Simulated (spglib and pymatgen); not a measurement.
A powder of Hf2Os is cubic.

Simulated powder pattern, Cu Kα, λ = 1.54184 Å (kinematic, ideal powder, no thermal factors, no anomalous dispersion; the 18 strongest lines at most, above 1 %, up to 2θ = 90°):

| 2θ (°) | I/Imax (%) |
|---|---|
| 12.48 | 6.6 |
| 25.11 | 2.7 |
| 31.74 | 8.4 |
| 35.80 | 29 |
| 38.05 | 100 |
| 41.58 | 31 |
| 43.58 | 4.7 |
| 44.23 | 8.1 |
| 57.62 | 8.5 |
| 61.80 | 2.5 |
| 64.33 | 32 |
| 65.82 | 10 |
| 69.72 | 4.9 |
| 70.20 | 6.7 |
| 77.26 | 18 |
| 79.56 | 5.5 |
| 80.93 | 6.7 |
| 81.39 | 4.9 |

What lattice and cell parameters give these lines?

Centring F, a = 12.287 Å, b = 12.287 Å, c = 12.287 Å, α = 90.00°, β = 90.00°, γ = 90.00°. Lines: 12.48° (111), 25.11° (222), 31.74° (331), 35.80° (422), 38.05° (511)+(333), 41.58° (440), 43.58° (531), 44.23° (442), 57.62° (731)+(553), 61.80° (733), 64.33° (660)+(822), 65.82° (555)+(751), 69.72° (753)+(911), 70.20° (842), 77.26° (933)+(755), 79.56° (10 2 0)+(862), 80.93° (951)+(773), 81.39° (10 2 2)+(666). The structure behind the pattern has space group Fd-3m, origin choice 1 (No. 227); the lines alone need not fix it.

Structure: Materials Project mp-1191415, relaxed with DFT. Worked out with spglib and pymatgen to 0.01 Å.
